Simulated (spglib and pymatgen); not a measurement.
Space group Pnma (No. 62); a = 5.499 Å, b = 7.391 Å, c = 5.154 Å, α = β = γ = 90.00°

| atom | site | symmetry | x | y | z |
|---|---|---|---|---|---|
| Dy | 4c | .m. | 0.0735 | 0.2500 | 0.9804 |
| Ni | 4b | -1 | 0.0000 | 0.0000 | 0.5000 |
| O | 8d | 1 | 0.1971 | 0.5499 | 0.1954 |
| O | 4c | .m. | 0.4730 | 0.2500 | 0.0988 |

In the conventional cell, repeated periodically, the Ni atom at (0.0000, 0.0000, 0.5000) of the first cell is replaced by Sc; no atom relaxes.

Which space group has the crystal after this change?

Triclinic, point group -1 (order 2, from 8), Pearson symbol aP20. (No energy is implied.) Sites in one of the equivalent settings:

Space group P-1 (No. 2); a = 5.154 Å, b = 5.499 Å, c = 7.391 Å, α = 90.00°, β = 90.00°, γ = 90.00°

```tsv
atom	site	symmetry	x	y	z
Dy	2i	1	0.5196	0.5735	0.2500
Dy	2i	1	0.9804	0.0735	0.2500
Ni	1c	-1	0.0000	0.5000	0.0000
Sc	1d	-1	0.5000	0.0000	0.0000
Ni	1f	-1	0.5000	0.0000	0.5000
Ni	1g	-1	0.0000	0.5000	0.5000
O	2i	1	0.6954	0.3029	0.4501
O	2i	1	0.1954	0.1971	0.5499
O	2i	1	0.1954	0.1971	0.9501
O	2i	1	0.6954	0.3029	0.0499
O	2i	1	0.0988	0.4730	0.2500
O	2i	1	0.5988	0.0270	0.7500
```

The structure is the DFT-relaxed one (GGA, GGA+U or r2SCAN) of Materials Project entry mp-19265. By spglib and pymatgen, symprec 0.01 Å.
